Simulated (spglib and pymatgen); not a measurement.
## Cs3DyCl6: one structure

```cif
data_Cl24Cs12Dy4
_chemical_formula_sum 'Cs12 Dy4 Cl24'
_space_group_name_H-M_alt 'Fm-3m'
_space_group_IT_number 225
_space_group_name_Hall '-F 4 2 3'
_cell_length_a 11.86874
_cell_length_b 11.86874
_cell_length_c 11.86874
_cell_angle_alpha 90.000
_cell_angle_beta 90.000
_cell_angle_gamma 90.000
loop_
_atom_site_label
_atom_site_type_symbol
_atom_site_symmetry_multiplicity
_atom_site_Wyckoff_symbol
_atom_site_fract_x
_atom_site_fract_y
_atom_site_fract_z
_atom_site_occupancy
Cs1 Cs 8 c 0.25000 0.25000 0.25000 1
Cs2 Cs 4 b 0.50000 0.50000 0.50000 1
Dy1 Dy 4 a 0.00000 0.00000 0.00000 1
Cl1 Cl 24 e 0.00000 0.00000 0.22242 1
```

Treat the ions as point charges Cs +1, Dy +3, Cl -1: what are the Madelung potentials and the lattice sum per formula unit?

Ewald energy -69.68 eV per Cs3DyCl6 (-6723 kJ/mol). Potentials: Cs (8c) -6.49 V, Cs (4b) -8.63 V, Dy (4a) -22.17 V, Cl (24e) 8.54 V (zero of potential: the cell average). This is the point-charge term alone, without repulsion, polarisation or covalency.

The structure is the DFT-relaxed one (GGA, GGA+U or r2SCAN) of Materials Project entry mp-1206092. Worked out with spglib and pymatgen to 0.01 Å.
